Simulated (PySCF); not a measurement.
Gas-phase reaction: 2 Si(NH2)4 + 4 N ⇌ 2 HSiNH2 + 5 N2H2

Energies from PySCF, thermal terms from the rigid-rotor harmonic-oscillator model, ideal gas at 1 bar. † marks an energy on the PBE0/def2-TZVP geometry and frequencies; other levels use their own. MP2 freezes the core. Open shells (unrestricted): N (multiplicity 4); the rest are closed-shell singlets. Si(NH2)4, HSiNH2: computed as isolated molecules; such fragments, hydroxides, amides, oligomers or adducts are transient or little studied in the gas. MP2 isn't extrapolated to the basis-set limit.

| level | ΔH°(298 K), kJ |
|---|---|
| MP2/def2-TZVPP† | 186 |
| PBE/def2-SVP | [?] |
| PBE/def2-TZVP† | -220 |
| PBE0/def2-SVP† | [?] |
| LDA/def2-TZVP† | -252 |

Task: What belongs in the gaps?

Result: 
- PBE/def2-SVP, ΔH°(298 K), kJ: -325
- PBE0/def2-SVP†, ΔH°(298 K), kJ: -49
